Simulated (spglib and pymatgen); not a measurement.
# Nd$_{2}$WC$_{2}$: one structure

Nd2WC2: tetragonal, a = 5.8163 Å, b = 5.8163 Å, c = 10.3936 Å, α = 90.00°, β = 90.00°, γ = 90.00°.

Q: Compute d for (-2 3 0) and (1 2 -1) and their interplanar angle.

A: d(-2 3 0) = 1.613 Å, d(1 2 -1) = 2.523 Å, angle between normals 61.2°; both lie in the zone [-3 -2 -7].

Q: Compute d for (1 -1 3) and (-1 2 2) and their interplanar angle.

A: d(1 -1 3) = 2.650 Å, d(-1 2 2) = 2.326 Å, angle between normals 101.8°; both lie in the zone [-8 -5 1].

Q: Compute d for (210) and (2 -1 3) and their interplanar angle.

A: d(210) = 2.601 Å, d(2 -1 3) = 2.080 Å, angle between normals 61.3°; both lie in the zone [3 -6 -4].

The structure is the DFT-relaxed one (GGA, GGA+U or r2SCAN) of Materials Project entry mp-569275. (spglib and pymatgen; tolerance 0.01 Å.)
